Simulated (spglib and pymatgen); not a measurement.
Space group Fm-3m (No. 225); a = b = c = 8.6313 Å, α = β = γ = 90.00°

```csv
atom,site,symmetry,x,y,z
Ba,8c,-43m,0.2500,0.2500,0.2500
Pr,4a,m-3m,0.0000,0.0000,0.0000
Ru,4b,m-3m,0.5000,0.5000,0.5000
O,24e,4m.m,0.0000,0.0000,0.2705
```

### Question
Describe the stacking of atomic layers parallel to (110) and the surface mesh of an ideal cut.

### Answer
Surface mesh 6.103 Å × 8.631 Å, angle 90.0°, area 52.68 Å². The stacking repeats (up to a lateral shift) every 3.052 Å. Layers (atoms within 0.1 Å grouped), per mesh:

```tsv
layer	height (Å)	atoms	gap to next (Å)
1	0.00	O2	0.25
2	0.25	O2	1.40
3	1.65	O2 Pr Ru Ba2	1.40
```

Structure: Materials Project mp-12912, relaxed with DFT. Analysis: spglib and pymatgen, 0.01 Å.
